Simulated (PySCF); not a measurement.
Gas-phase reaction: 4 AlCH3 + 5 CH4 + C3H4 (allene) → 4 Al(CH3)3

Energies from PySCF, thermal terms from the rigid-rotor harmonic-oscillator model, ideal gas at 1 bar. † marks an energy on the PBE0/def2-TZVP geometry and frequencies; other levels use their own. All species are closed-shell singlets. AlCH3: computed as isolated molecules; such fragments, hydroxides, amides, oligomers or adducts are transient or little studied in the gas.

ωB97M-V/def2-TZVP† gives ΔH°(298 K) = -785 kJ.

Task: What do PBE0/def2-SVP†, PBE0/def2-TZVP, BLYP/def2-TZVP† give?

Result: PBE0/def2-SVP†: -813 kJ; PBE0/def2-TZVP: -795 kJ; BLYP/def2-TZVP†: -617 kJ. For scale, ΔH°(298 K) is -785 kJ at this level, -840 kJ at ωB97X-V/def2-TZVP†, and runs from -904 to -617 kJ over the 18 levels computed.
